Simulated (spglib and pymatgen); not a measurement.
SbPt3 structure problem

```yaml
crystal:
  lattice:
    - [-1.97686, 1.97686, 8.60240]
    - [1.97686, -1.97686, 8.60240]
    - [1.97686, 1.97686, -8.60240]
  atoms:
    - { symbol: Sb, position: [0.86418, 0.86418, 0.00000] }
    - { symbol: Sb, position: [0.13582, 0.13582, 0.00000] }
    - { symbol: Pt, position: [0.00000, 0.50000, 0.50000] }
    - { symbol: Pt, position: [0.50000, 0.00000, 0.50000] }
    - { symbol: Pt, position: [0.75000, 0.25000, 0.50000] }
    - { symbol: Pt, position: [0.25000, 0.75000, 0.50000] }
    - { symbol: Pt, position: [0.61372, 0.61372, 0.00000] }
    - { symbol: Pt, position: [0.38628, 0.38628, 0.00000] }
```

Question: Convert this structure to an XYZ file.

Answer: 
```xyz
8
Lattice="-1.9769 1.9769 8.6024 1.9769 -1.9769 8.6024 1.9769 1.9769 -8.6024" Properties=species:S:1:pos:R:3 pbc="T T T"
Sb     0.0000     0.0000    14.8681
Sb     0.0000     0.0000     2.3368
Pt     1.9769     0.0000     0.0000
Pt     0.0000     1.9769     0.0000
Pt     0.0000     1.9769     4.3012
Pt     1.9769     0.0000     4.3012
Pt     0.0000     0.0000    10.5589
Pt     0.0000     0.0000     6.6459
```

Coordinates from mp-1078755 of the Materials Project (computed, not measured). Worked out with spglib and pymatgen to 0.01 Å.
